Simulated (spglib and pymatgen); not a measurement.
This cell was written in a non-standard basis with a shifted origin.

```
TaSe2
1.0
    7.79470    -4.23551     1.33263
    7.97171   -12.32214    -6.67712
   11.67472    11.68486     5.43192
Se Ta
26 13
Direct
  0.92224   0.73573   0.93638
  0.37264   0.35883   0.63208
  0.57054   0.67183   0.49398
  0.91974   0.17173   0.31368
  0.26594   0.22543   0.76558
  0.94514   0.52093   0.56768
  0.16714   0.47453   0.16378
  0.20754   0.82803   0.40688
  0.75084   0.63153   0.09278
  0.59164   0.09423   0.86128
  0.08144   0.27303   0.16788
  0.54694   0.32423   0.23768
  0.30044   0.00843   0.39708
  0.96334   0.94923   0.94048
  0.72794   0.84633   0.46148
  0.46554   0.53923   0.62228
  0.35954   0.79013   0.02038
  0.31354   0.57713   0.00878
  0.75334   0.19553   0.71548
  0.84344   0.96333   0.31598
  0.50594   0.89273   0.86538
  0.40714   0.14183   0.26358
  0.82964   0.40393   0.71318
  0.10254   0.69543   0.53518
  0.70974   0.41803   0.08868
  0.12614   0.04303   0.79148
  0.77944   0.89223   0.87498
  0.41474   0.03613   0.79728
  0.00964   0.02033   0.36398
  0.66344   0.34693   0.66518
  0.83654   0.68363   0.51458
  0.48114   0.82693   0.44438
  0.25834   0.33113   0.23188
  0.05714   0.18013   0.72778
  0.07114   0.81073   0.00208
  0.89364   0.47503   0.15418
  0.60194   0.55653   0.02708
  0.61594   0.18713   0.30138
  0.19194   0.54033   0.58478
```

Q: Find the space group, the conventional cell and the occupied Wyckoff positions.

A: Triclinic, point group -1, Pearson symbol aP39; the primitive cell holds 39 atoms. Sites, in one of the equivalent choices of origin:

Space group P-1 (No. 2); a = 8.9707 Å, b = 9.6498 Å, c = 11.3834 Å, α = 73.44°, β = 75.85°, γ = 85.52°

| atom | site | symmetry | x | y | z |
|---|---|---|---|---|---|
| Ta | 1a | -1 | 0.0000 | 0.0000 | 0.0000 |
| Ta | 2i | 1 | 0.2134 | 0.7173 | 0.0698 |
| Ta | 2i | 1 | 0.7177 | 0.0702 | 0.2135 |
| Ta | 2i | 1 | 0.0697 | 0.2132 | 0.7167 |
| Ta | 2i | 1 | 0.1508 | 0.4875 | 0.3604 |
| Ta | 2i | 1 | 0.4881 | 0.3604 | 0.1518 |
| Ta | 2i | 1 | 0.3592 | 0.1506 | 0.4873 |
| Se | 2i | 1 | 0.0741 | 0.2769 | 0.9175 |
| Se | 2i | 1 | 0.7016 | 0.0206 | 0.0088 |
| Se | 2i | 1 | 0.0010 | 0.0531 | 0.2158 |
| Se | 2i | 1 | 0.3704 | 0.2009 | 0.6890 |
| Se | 2i | 1 | 0.2222 | 0.7490 | 0.2908 |
| Se | 2i | 1 | 0.7707 | 0.3508 | 0.1417 |
| Se | 2i | 1 | 0.1353 | 0.4942 | 0.6007 |
| Se | 2i | 1 | 0.5124 | 0.6533 | 0.0639 |
| Se | 2i | 1 | 0.6712 | 0.1175 | 0.4423 |
| Se | 2i | 1 | 0.1817 | 0.4259 | 0.1603 |
| Se | 2i | 1 | 0.4077 | 0.1077 | 0.2521 |
| Se | 2i | 1 | 0.0880 | 0.1986 | 0.4783 |
| Se | 2i | 1 | 0.4404 | 0.4218 | 0.3697 |

Structure: Materials Project mp-542495, relaxed with DFT. (spglib and pymatgen; tolerance 0.01 Å.)
